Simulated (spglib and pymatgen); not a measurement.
```cif
data_H8Cu2F4O4
_chemical_formula_sum 'Cu2 H8 O4 F4'
_space_group_name_H-M_alt 'C2/m'
_space_group_IT_number 12
_space_group_name_Hall '-C 2y'
_cell_length_a 7.41655
_cell_length_b 7.34984
_cell_length_c 3.33798
_cell_angle_alpha 90.000
_cell_angle_beta 110.659
_cell_angle_gamma 90.000
loop_
_atom_site_label
_atom_site_type_symbol
_atom_site_symmetry_multiplicity
_atom_site_Wyckoff_symbol
_atom_site_fract_x
_atom_site_fract_y
_atom_site_fract_z
_atom_site_occupancy
Cu1 Cu 2 a 0.00000 0.00000 0.00000 1
H1 H 8 j 0.11613 0.33980 0.06577 1
O1 O 4 g 0.00000 0.26151 0.00000 1
F1 F 4 i 0.27602 0.50000 0.17702 1
```

Task: What layers does a cut along (100) meet, and what is the surface unit cell?

Result: Surface mesh 3.338 Å × 7.350 Å, angle 90.0°, area 24.53 Å². The stacking repeats (up to a lateral shift) every 3.470 Å. Layers (atoms within 0.1 Å grouped), per mesh:

```csv
layer,height (Å),atoms,gap to next (Å)
1,0.00,H2,0.75
2,0.75,F,0.36
3,1.11,F,0.75
4,1.86,H2,0.81
5,2.66,Cu O2,0.81
```

The structure is the DFT-relaxed one (GGA, GGA+U or r2SCAN) of Materials Project entry mp-23795. Analysis: spglib and pymatgen, 0.01 Å.
